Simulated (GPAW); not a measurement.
## The basis that the transmission of hexatriene-1,6-dithiol between two Al chains needs

How well does hexatriene-1,6-dithiol between two Al chains conduct at low bias, and how far do basis and functional move the answer?

Program: GPAW 26.7.0. Level of theory: GPAW LCAO, PAW setups; Landauer transmission from Green's functions with principal layers (ASE), zero bias. Results are calculated unless marked as measured.

## (1) Starting point

The cell holds 26 atoms: 12 Al, 2 S, 6 C and 6 H. Cell: a = 11.395 Å, b = 9.000 Å, c = 38.830 Å, α = 90.0°, β = 90.0°, γ = 90.0°. Regions: left lead, 6 atoms (6 Al); channel, 14 atoms (2 S, 6 C and 6 H); right lead, 6 atoms (6 Al). Vacuum lies along a and b. The structure is stacked along c, and the current runs across the ab planes.

## (2) Double-zeta polarised basis

The script solves lead and junction separately, takes H and S in the orbital basis, and joins semi-infinite leads through their self-energies; the dzp basis is the working standard.

The input, run.py:

```python
import json
import numpy as np
from ase import Atoms
from ase.transport.calculators import TransportCalculator
from gpaw import GPAW, FermiDirac
from gpaw.lcao.tools import get_lcao_hamiltonian
from scipy.linalg import eigh

# The junction with lead layers at both ends, along the third cell vector
device = Atoms(
    ['Al', 'Al', 'Al', 'Al', 'Al', 'Al', 'S', 'C', 'H', 'H', 'C', 'C', 'H', 'H', 'C', 'C', 'H', 'H', 'C', 'S', 'Al', 'Al', 'Al', 'Al', 'Al', 'Al'],
    positions=[
        [5.69726, 4.50000, 1.20000],
        [5.69726, 4.50000, 3.60000],
        [5.69726, 4.50000, 6.00000],
        [5.69726, 4.50000, 8.40000],
        [5.69726, 4.50000, 10.80000],
        [5.69726, 4.50000, 13.20000],
        [4.43516, 4.49998, 15.00197],
        [4.26595, 4.49998, 16.72333],
        [3.25001, 4.49998, 17.10807],
        [6.33067, 4.49999, 17.16375],
        [5.31610, 4.49999, 17.55628],
        [5.17261, 4.49998, 18.99683],
        [4.15920, 4.49998, 19.39446],
        [7.23534, 4.49999, 19.43550],
        [6.22193, 4.49999, 19.83313],
        [6.07843, 4.49998, 21.27367],
        [5.06386, 4.49998, 21.66620],
        [8.14453, 4.49998, 21.72189],
        [7.12858, 4.49998, 22.10663],
        [6.95937, 4.49997, 23.82799],
        [5.69726, 4.50000, 25.62996],
        [5.69726, 4.50000, 28.02996],
        [5.69726, 4.50000, 30.42996],
        [5.69726, 4.50000, 32.82996],
        [5.69726, 4.50000, 35.22996],
        [5.69726, 4.50000, 37.62996]],
    cell=[[11.39453, 0.0, 0.0], [0.0, 9.0, 0.0], [0.0, 0.0, 38.82996]],
    pbc=True)

# One principal layer of the lead: the first 4 atoms of the device
lead = Atoms(
    ['Al', 'Al', 'Al', 'Al'],
    positions=[
        [5.69726, 4.50000, 1.20000],
        [5.69726, 4.50000, 3.60000],
        [5.69726, 4.50000, 6.00000],
        [5.69726, 4.50000, 8.40000]],
    cell=[[11.39453, 0.0, 0.0], [0.0, 9.0, 0.0], [0.0, 0.0, 9.6]],
    pbc=True)

settings = dict(mode='lcao', basis='dzp', xc='PBE', h=0.2,
                occupations=FermiDirac(0.1), maxiter=250,
                mixer=dict(beta=0.1, nmaxold=8, weight=100.0),
                convergence=dict(density=0.0001))
energies = np.arange(-3, 3 + 1e-9, 0.075)
eta = 0.0001
n1, n2 = 1, 1
# k and -k transmit alike, so half of the mesh across the current serves
mesh = [(i, j) for i in range(n1) for j in range(n2) if (i, j) <= (-i % n1, -j % n2)]
weights = np.array([1 if (i, j) == (-i % n1, -j % n2) else 2 for i, j in mesh]) / (n1 * n2)

# [... helper functions left out ...]
fermi_lead = ground_state(lead, (1, 1, 12), 'lead.txt')
fermi_device = ground_state(device, (1, 1, 2), 'device.txt')
# [... loop over the mesh left out, but for ...]
        # Shift the lead onto the potential of the device's first layer
        shift = ((H[:, 0, 0] - H0[:, 0, 0]) / S0[0, 0]).real.mean()
# [...]
kT = 8.617333e-5 * 200
bias = [0.1, 0.2, 0.5, 1.0, 1.5, 2.0]
# [... integrals and printing left out ...]
```

Run with:

```bash
$ OMP_NUM_THREADS=1 OPENBLAS_NUM_THREADS=1 python run.py
```

Planned after this: GPAW, szp: basis = "szp(dzp)"; GPAW, sz: basis = "sz(dzp)"; RPBE in the dzp basis: xc = "RPBE"; the ladder; comparison; grid spacing 0.25; another change of settings. Settings of the main run: DZP basis, PBE, grid spacing 0.2 Å, smearing width 0.1 eV, energies (-3, 3, 0.075) eV, broadening 0.0001 eV, 1×1×2 SCF mesh, 12 k-points along the leads, period 9.6 Å, temperature 200 K, bias (0.1, 0.2, 0.5, 1, 1.5, 2) V.

Q: Predict the conductance; and transmission at the Fermi level, mean of the spins.

Current over bias at the lowest bias computed gives the conductance there: 15.0 μS, or 0.193 G₀ with G₀ = 2e²/h = 77.5 μS. In the dzp basis the junction conducts 0.194 G₀ at 200 K, with T = 0.196 a spin at the Fermi level; no smaller basis tried comes within 10 % of that conductance. At the Fermi level one eigenchannel carries the current (0.20).

| Quantity | Value |
| --- | --- |
| conductance | 0.194 G₀ |
| transmission at the Fermi level, mean of the spins | 0.196 |
| thermopower | -2.56 μV/K |

Measured against the first run (dzp), the nearest curve is that of dzp-RPBE (r.m.s. 0.013) and the farthest that of szp (0.22). Over the compared runs wall time goes from 146 s (sz) to 256 s (dzp), on a shared host. The geometry was built from estimated bond lengths and not relaxed, so the numbers describe this model structure. Semilocal functionals put molecular levels too near the Fermi level, so such conductances usually come out too high, and chain electrodes have a sharper density of states than real ones. An evenly spaced straight chain is an idealisation: free chains tend to dimerise, zigzag or, where a band edge lies near the Fermi level, turn magnetic. The currents use the zero-bias T(E) throughout, which holds only while the bias is small against the distance to the nearest feature. The energy step is wider than the thermal energy, so the conductance and thermopower rest on interpolation of T(E).

Wall times in the study that this comes from, which may hold more runs than are used here (GPAW, Al6H3C3S, 26 atoms, k-mesh 1×1×2, transverse mesh 1×1), all on 1 thread of AMD EPYC 7R43 (Zen 3), shared host:

| run | level | basis | wall time |
| --- | --- | --- | --- |
| transmission | PBE, LCAO | dzp | 4.3 min |
| transmission | PBE, LCAO | szp(dzp) | 2.5 min |
| transmission | PBE, LCAO | sz(dzp) | 2.4 min |
| transmission | RPBE, LCAO | dzp | 3.1 min |
| transmission (altered settings) | PBE, LCAO | dzp | 2.5 min |

[Logs are printed without paths, hosts, clocks, repeated set-up lines and the standing remarks that a program may print on its own settings, such as how far it seeks lower states.]

[Hosts, paths, dates, database ids (printed as entryN), source tags and the programs' standing remarks are cut or masked in the printed files.]
